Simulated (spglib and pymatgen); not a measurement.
This cell was written in a non-standard basis with a shifted origin.

```cif
data_K8Na4O12Tl4
_chemical_formula_sum 'K8 Na4 O12 Tl4'
_space_group_name_H-M_alt 'P 1'
_space_group_IT_number 1
_cell_length_a 13.22546
_cell_length_b 14.00710
_cell_length_c 6.52137
_cell_angle_alpha 94.536
_cell_angle_beta 65.837
_cell_angle_gamma 41.095
loop_
_space_group_symop_operation_xyz
  'x, y, z'
loop_
_atom_site_label
_atom_site_type_symbol
_atom_site_fract_x
_atom_site_fract_y
_atom_site_fract_z
_atom_site_occupancy
K1 K 0.24096 0.76660 0.85531 1
K2 K 0.42570 0.29262 0.02252 1
K3 K 0.05310 0.95992 0.55212 1
K4 K 0.95718 0.26660 0.99999 1
K5 K 0.23784 0.48594 0.71933 1
K6 K 0.72040 0.79262 0.88482 1
K7 K 0.52162 0.98594 0.57465 1
K8 K 0.75840 0.45992 0.68982 1
Na1 Na 0.45110 0.50121 0.21652 1
Na2 Na 0.20098 0.25133 0.46664 1
Na3 Na 0.27782 0.00121 0.10800 1
Na4 Na 0.02770 0.75133 0.35812 1
O1 O 0.99075 0.11964 0.28105 1
O2 O 0.48805 0.13290 0.29359 1
O3 O 0.50131 0.61964 0.28033 1
O4 O 0.08569 0.74459 0.65707 1
O5 O 0.68174 0.22598 0.15093 1
O6 O 0.32233 0.00795 0.42043 1
O7 O 0.59764 0.72598 0.62313 1
O8 O 0.97749 0.63290 0.29431 1
O9 O 0.39311 0.50795 0.91757 1
O10 O 0.79706 0.02656 0.42371 1
O11 O 0.88116 0.52656 0.95151 1
O12 O 0.15647 0.24459 0.15421 1
Tl1 Tl 0.52276 0.75226 0.35642 1
Tl2 Tl 0.70406 0.25226 0.47020 1
Tl3 Tl 0.77474 0.00028 0.10444 1
Tl4 Tl 0.95604 0.50028 0.21822 1
```

Q: Determine the space group and list the independent atoms.

A: Monoclinic, point group 2/m, Pearson symbol mP28; the primitive cell holds 28 atoms. Sites, in one of the equivalent choices of origin:

Space group P2₁/c (No. 14); a = 6.521 Å, b = 7.026 Å, c = 12.117 Å, α = 90.00°, β = 95.24°, γ = 90.00°

| atom | site | symmetry | x | y | z |
|---|---|---|---|---|---|
| K | 4e | 1 | 0.4215 | 0.3337 | 0.3527 |
| K | 4e | 1 | 0.0696 | 0.6403 | 0.1419 |
| Na | 4e | 1 | 0.6409 | 0.3749 | 0.0866 |
| Tl | 4e | 1 | 0.1475 | 0.1260 | 0.0907 |
| O | 4e | 1 | 0.2451 | 0.9934 | 0.2447 |
| O | 4e | 1 | 0.2840 | 0.3817 | 0.0354 |
| O | 4e | 1 | 0.8060 | 0.0997 | 0.0421 |

Coordinates from mp-560950 of the Materials Project (computed, not measured). Analysis: spglib and pymatgen, 0.01 Å.
